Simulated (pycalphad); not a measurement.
**Effect of W content in Al-W**

All values are pycalphad results on the COST 507 light-alloy database (1999) (1 atm), not direct measurements. These are 1990s assessments: newer ones move some temperatures and phases. Phase fractions are per mole of atoms.

| alloy | liquidus (°C) | first solid | solidus (°C) | phases at 427 °C |
|---|---|---|---|---|
| Al-0.6774W (wt.%) | 793 | AL5W | 660 | fcc 0.99, AL12W 0.01 |
| Al-1.013W (wt.%) | 829 | AL5W | 660 | fcc 0.98, AL12W 0.02 |
| Al-3.95W (wt.%) | 981 | AL4W | 660 | fcc 0.92, AL12W 0.08 |
| Al-5.209W (wt.%) | 1017 | AL4W | 660 | fcc 0.90, AL12W 0.10 |

Database names, with the compositions (at.%) that they take in these runs: AL5W: Al 83 W 17; AL12W: Al 92 W 8; AL4W: Al 80 W 20.
